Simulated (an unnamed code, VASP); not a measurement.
**Co (Cobalt) in two plane-wave programs**

Aim: how closely do two programs agree when they are given the same cell, functional and k mesh? The cell comes out of the VASP series on this material, whose earlier steps may have relaxed, scaled or displaced it; both programs get it as it stands.

Method: plane waves, with VASP 6.6.1 beside it; relaxation of cell and atoms at PBEsol with D3(BJ) and relaxation of cell and atoms at BLYP, in the unnamed code.

## (1) The starting structure

The structure is hexagonal, space group P6_3/mmc (No. 194). The conventional cell has a = 2.433 Å, b = 2.433 Å, c = 3.929 Å, α = 90.00°, β = 90.00°, γ = 120.00°. Nearest to Co lie 12 Co at 2.41 to 2.43 Å.

As a file:

```
Co
1.0
     2.43264    0.00000    0.00000
    -1.21632    2.10673    0.00000
     0.00000    0.00000    3.92913
Co
2
Cartesian
  1.2163 0.7022 2.9468
  0.0000 1.4045 0.9823
```

## (2) VASP: relaxation of cell and atoms, PBEsol with D3(BJ)

The relaxed volume is the usual yardstick between codes: its relative difference is about their pressure difference at one cell divided by the bulk modulus.

Lines of VASP's logs that name or quote its potential files are left out.

File INCAR:

```
SYSTEM = Co
PREC = Accurate
ENCUT = 450
EDIFF = 1E-06
NELM = 100
ISMEAR = 1
SIGMA = 0.15
LREAL = .FALSE.
ALGO = Normal
GGA = PS
IVDW = 12
NBANDS = 19
ISPIN = 2
MAGMOM = 2 2
LASPH = .TRUE.
LMAXMIX = 4
LORBIT = 11
LWAVE = .FALSE.
LCHARG = .FALSE.
KPAR = 8
IBRION = 2
NSW = 50
ISIF = 3
EDIFFG = -0.006
```

File POSCAR:

```
Co
1.0
    2.4326416544      0.0000000000      0.0000000000
   -1.2163208272      2.1067294710      0.0000000000
    0.0000000000      0.0000000000      3.9291268637
Co
2
Direct
    0.6666666667      0.3333333333      0.7500000000
    0.3333333333      0.6666666667      0.2500000000
```

File KPOINTS:

```
Automatic mesh
0
Gamma
21 21 12
0 0 0
```

The projector-augmented-wave data sets are Co (PBE family, release 64).

Run with:

```sh
> mpirun -np 8 vasp_std
```

Numbers of over 12 decimals in the logs are rounded to 6 here.

The log of the run:

```text
[banner, memory and clock lines left out]
running    8 mpi-ranks, on    1 nodes
 distrk:  each k-point on    1 cores,    8 groups
 distr:  one band on    1 cores,    1 groups

 POSCAR found type information on POSCAR Co
 POSCAR found :  1 types and       2 ions
|                                                                             |
|           W    W    AA    RRRRR   N    N  II  N    N   GGGG   !!!           |
|           W    W   A  A   R    R  NN   N  II  NN   N  G    G  !!!           |
|           W    W  A    A  R    R  N N  N  II  N N  N  G       !!!           |
|           W WW W  AAAAAA  RRRRR   N  N N  II  N  N N  G  GGG   !            |
|           WW  WW  A    A  R   R   N   NN  II  N   NN  G    G                |
|           W    W  A    A  R    R  N    N  II  N    N   GGGG   !!!           |
|                                                                             |
|     For optimal performance we recommend to set                             |
|       NCORE = 2 up to number-of-cores-per-socket                            |
|     NCORE specifies how many cores store one orbital (NPAR=cpu/NCORE).      |
|     This setting can greatly improve the performance of VASP for DFT.       |
|     The default, NCORE=1 might be grossly inefficient on modern             |
|     multi-core architectures or massively parallel machines. Do your        |
|     Unfortunately you need to use the default for GW and RPA                |
|     calculations (for HF NCORE is supported but not extensively tested      |
|     yet).                                                                   |
|                                                                             |

|                                                                             |
|               ----> ADVICE to this user running VASP <----                  |
|                                                                             |
|     You enforced a specific xc type in the INCAR file but a different       |
|     [... a line on the potential file left out ...]
|     I HOPE YOU KNOW WHAT YOU ARE DOING!                                     |
|                                                                             |

 LDA part: xc-table for (Slater+PW92), standard interpolation
 POSCAR, INCAR and KPOINTS ok, starting setup
 FFT: planning ... GRIDC
 FFT: planning ... GRID_SOFT
 FFT: planning ... GRID
 WAVECAR not read
 entering main loop
       N       E                     dE             d eps       ncg     rms          rms(c)
DAV:   1     0.744799277889E+02    0.74480E+02   -0.75818E+03 27168   0.119E+03
DAV:   2    -0.142637762633E+02   -0.88744E+02   -0.80035E+02 25833   0.210E+02
DAV:   3    -0.178220458365E+02   -0.35583E+01   -0.34346E+01 28126   0.524E+01
DAV:   4    -0.178771646011E+02   -0.55119E-01   -0.55085E-01 32310   0.562E+00
DAV:   5    -0.178784788592E+02   -0.13143E-02   -0.13142E-02 29196   0.785E-01    0.172E+01
DAV:   6    -0.158475893631E+02    0.20309E+01   -0.82372E+00 28071   0.607E+01    0.636E+00
DAV:   7    -0.155102056563E+02    0.33738E+00   -0.11517E+00 30288   0.206E+01    0.403E+00
DAV:   8    -0.154811857453E+02    0.29020E-01   -0.15328E-02 37522   0.131E+00    0.187E+00
DAV:   9    -0.154641839078E+02    0.17002E-01   -0.23864E-03 41433   0.978E-01    0.468E-01
DAV:  10    -0.154633803965E+02    0.80351E-03   -0.71611E-04 34117   0.336E-01    0.544E-02
DAV:  11    -0.154633720744E+02    0.83221E-05   -0.23932E-05 31923   0.445E-02    0.297E-02
DAV:  12    -0.154633681607E+02    0.39137E-05   -0.27001E-06 28255   0.155E-02    0.162E-02
DAV:  13    -0.154633689790E+02   -0.81831E-06   -0.19552E-06 23253   0.170E-02
   1 F= -.16283718E+02 E0= -.16283927E+02  d E =-.162837E+02  mag=     3.0784
 curvature:   0.00 expect dE= 0.000E+00 dE for cont linesearch  0.000E+00
 trial: gam= 0.00000 g(F)=  0.149E-50 g(S)=  0.594E-04 ort = 0.000E+00 (trialstep = 0.100E+01)
 search vector abs. value=  0.594E-04
 bond charge predicted
       N       E                     dE             d eps       ncg     rms          rms(c)
DAV:   1    -0.154625310173E+02    0.83714E-03   -0.72271E-03 28023   0.152E+00    0.243E-01
DAV:   2    -0.154618214387E+02    0.70958E-03   -0.22736E-03 28386   0.102E+00    0.143E-01
DAV:   3    -0.154616799177E+02    0.14152E-03   -0.26017E-04 27935   0.327E-01    0.661E-02
DAV:   4    -0.154616673218E+02    0.12596E-04   -0.52192E-06 29090   0.234E-02    0.235E-02
DAV:   5    -0.154616567954E+02    0.10526E-04   -0.16880E-06 25205   0.181E-02    0.357E-03
DAV:   6    -0.154616567493E+02    0.46092E-07   -0.10045E-06 18520   0.942E-03
   2 F= -.16283698E+02 E0= -.16283917E+02  d E =0.193427E-04  mag=     3.0761
 trial-energy change:    0.000019  1 .order    0.000012   -0.000059    0.000084
 step:   0.3470(harm=  0.4147)  dis= 0.00000  next Energy=   -16.283728 (dE=-0.100E-04)
 bond charge predicted
       N       E                     dE             d eps       ncg     rms          rms(c)
DAV:   1    -0.154631706062E+02   -0.15138E-02   -0.30808E-03 28002   0.992E-01    0.159E-01
DAV:   2    -0.154628640662E+02    0.30654E-03   -0.98187E-04 28360   0.669E-01    0.938E-02
DAV:   3    -0.154628026325E+02    0.61434E-04   -0.11296E-04 27862   0.215E-01    0.434E-02
DAV:   4    -0.154627965137E+02    0.61188E-05   -0.22330E-06 27476   0.155E-02    0.155E-02
DAV:   5    -0.154627908054E+02    0.57083E-05   -0.72632E-07 16523   0.120E-02    0.232E-03
DAV:   6    -0.154627909638E+02   -0.15835E-06   -0.38928E-07 13265   0.602E-03
   3 F= -.16283727E+02 E0= -.16283939E+02  d E =-.887789E-05  mag=     3.0776
 curvature:  -0.20 expect dE=-0.385E-06 dE for cont linesearch -0.168E-06
 trial: gam= 0.00000 g(F)=  0.474E-51 g(S)=  0.188E-05 ort =-0.698E-05 (trialstep = 0.869E+00)
 search vector abs. value=  0.188E-05
 reached required accuracy - stopping structural energy minimisation
```

Parts of OUTCAR (step 2):

```text
ion  position               nearest neighbor table
   1  0.667  0.333  0.750-   2 2.41   2 2.41   2 2.41   2 2.41   2 2.41   2 2.41
   2  0.333  0.667  0.250-   1 2.41   1 2.41   1 2.41   1 2.41   1 2.41   1 2.41

  LATTYP: Found a hexagonal cell.
 ALAT       =     2.4326416544
 C/A-ratio  =     1.6151687844

 Subroutine GETGRP returns: Found 24 space group operations
 (whereof 12 operations were pure point group operations)

The static configuration has the point symmetry D_3d.
 The point group associated with its full space group is D_6h.

 Found    336 irreducible k-points:

   k-points           NKPTS =    336   k-points in BZ     NKDIM =    336   number of bands    NBANDS=     19

   dimension x,y,z NGX =    18 NGY =   18 NGZ =   28
   dimension x,y,z NGXF=    36 NGYF=   36 NGZF=   56

   ENCUT  =  450.0 eV  33.07 Ry    5.75 a.u.   4.21  4.21  6.80*2*pi/ulx,y,z

   NELECT =      18.0000    total number of electrons

 k-points in reciprocal lattice and weights: Automatic mesh
   0.00000000  0.00000000  0.00000000       0.000
   0.04761905  0.00000000  0.00000000       0.001
   0.09523810  0.00000000  0.00000000       0.001
   0.14285714  0.00000000  0.00000000       0.001
   0.19047619  0.00000000  0.00000000       0.001
   0.23809524  0.00000000  0.00000000       0.001
   0.28571429  0.00000000  0.00000000       0.001
   0.33333333  0.00000000  0.00000000       0.001
   0.38095238  0.00000000  0.00000000       0.001
[...]
0.33333333  0.28571429  0.50000000       0.002
   0.33333333  0.33333333  0.50000000       0.000

 Edisp (eV)   -0.82204

 average (electrostatic) potential at core
       1 -77.1195       2 -77.1195

 E-fermi :  11.1659

 spin component 1
 k-point     1 :       0.0000    0.0000    0.0000
  band No.  band energies     occupation
    ...
      8       9.2577      1.00000
      9       9.2577      1.00000
     10      10.5074      1.00000
     11      10.5074      1.00000
     12      11.0206      1.02161
     13      18.2398      0.00000
     14      33.7193      0.00000
     15      37.0391      0.00000
     16      37.0391      0.00000
     17      37.0639      0.00000
    ...

 k-point     2 :       0.0476    0.0000    0.0000
  band No.  band energies     occupation
    ...
      7       8.9024      1.00000
      8       9.2124      1.00000
      9       9.2302      1.00000
     10       9.9898      1.00000
     11      10.5196      1.00000
     12      11.6369     -0.00004
     13      18.2510      0.00000
     14      33.2424      0.00000
     15      35.3843      0.00000
     16      35.9111      0.00000
    ...

 k-point     3 :       0.0952    0.0000    0.0000
  band No.  band energies     occupation
    ...
      7       8.9928      1.00000
      8       9.0117      1.00000
      9       9.1535      1.00000
     10       9.4825      1.00000
     11      10.5519      1.00000
     12      12.5261     -0.00000
     13      18.2871      0.00000
     14      31.6163      0.00000
     15      34.3628      0.00000
     16      34.3991      0.00000
    ...

 k-point     4 :       0.1429    0.0000    0.0000
  band No.  band energies     occupation
    ...
      7       8.9540      1.00000
      8       9.0415      1.00000
      9       9.1861      1.00000
     10       9.2665      1.00000
     11      10.5945      1.00000
     12      13.4970     -0.00000
     13      18.3547      0.00000
     14      29.4423      0.00000
     15      32.9435      0.00000
     16      33.8024      0.00000
    ...

 k-point     5 :       0.1905    0.0000    0.0000
  band No.  band energies     occupation
    ...
      7       9.1315      1.00000
      8       9.1325      1.00000
      9       9.1706      1.00000
     10       9.4141      1.00000
     11      10.6386      1.00000
     12      14.5345      0.00000
     13      18.4618      0.00000
     14      27.2081      0.00000
     15      31.5835      0.00000
     16      33.2753      0.00000
    ...

 k-point     6 :       0.2381    0.0000    0.0000
  band No.  band energies     occupation
    ...
      7       9.0073      1.00000
      8       9.4370      1.00000
      9       9.4523      1.00000
     10       9.6796      1.00000
     11      10.6782      1.00002
     12      15.6316      0.00000
     13      18.6081      0.00000
     14      25.0522      0.00000
     15      30.3399      0.00000
     16      32.5329      0.00000
    ...

 Edisp (eV)   -0.82094

  Total       0.00623     0.00623    -0.00063     0.00000     0.00000    -0.00000
  in kB       0.49574     0.49574    -0.05020     0.00000     0.00000    -0.00000
  external pressure =        0.31 kB  Pullay stress =        0.00 kB

  energy-cutoff  :      450.00
  volume of cell :       20.12
      direct lattice vectors                 reciprocal lattice vectors
     2.432132462  0.000000000  0.000000000     0.411161816  0.237384385  0.000000000
    -1.216066231  2.106288498  0.000000000    -0.000000000  0.474768770 -0.000000000
    -0.000000000  0.000000000  3.927982347     0.000000000  0.000000000  0.254583629

 POSITION                                       TOTAL-FORCE (eV/Angst)
 -----------------------------------------------------------------------------------
      1.21607      0.70210      2.94599         0.000000     -0.000000      0.000000
     -0.00000      1.40419      0.98200        -0.000000      0.000000      0.000000
 -----------------------------------------------------------------------------------
    total drift:                               -0.000000      0.000000     -0.000000

  FREE ENERGIE OF THE ION-ELECTRON SYSTEM (eV)
  ---------------------------------------------------
  free  energy   TOTEN  =       -16.2837266799 eV

  energy  without entropy=      -16.2843631546  energy(sigma->0) =      -16.28393884

 reached required accuracy - stopping structural energy minimisation

 total charge
# of ion       s       p       d       tot
------------------------------------------
    1        0.522   0.594   7.314   8.430
    2        0.522   0.594   7.314   8.430
--------------------------------------------------
tot          1.043   1.188  14.628  16.860

 magnetization (x)
# of ion       s       p       d       tot
------------------------------------------
    1       -0.016  -0.053   1.609   1.541
    2       -0.016  -0.053   1.609   1.541
--------------------------------------------------
tot         -0.032  -0.105   3.218   3.081

[... 6 further parts left out ...]
```

CONTCAR:

```
Co
   1.00000000000000
     2.4321324624604590    0.0000000000000000    0.0000000000000000
    -1.2160662312302295    2.1062884978449645    0.0000000000000000
    -0.0000000000000000    0.0000000000000000    3.9279823472358268
  Co
     2
Direct
     0.6666666667000030    0.3333333332999970    0.7500000000000000
     0.3333333332999970    0.6666666667000030    0.2500000000000000
```

Dispersion corrections of this kind ignore metallic screening and tend to overbind metals. The run keeps the 24 symmetry operations of its start, so it cannot find a distortion of lower symmetry.

(Continued in part 2 of 2.)

[Lines on the potential files, build, host, timing and source positions are cut from VASP's logs without a mark.]

[Logs are printed without paths, hosts, clocks, repeated set-up lines and the standing remarks that a program may print on its own settings, such as how far it seeks lower states.]

[Hosts, paths, dates, database ids (printed as entryN), source tags and the programs' standing remarks are cut or masked in the printed files.]
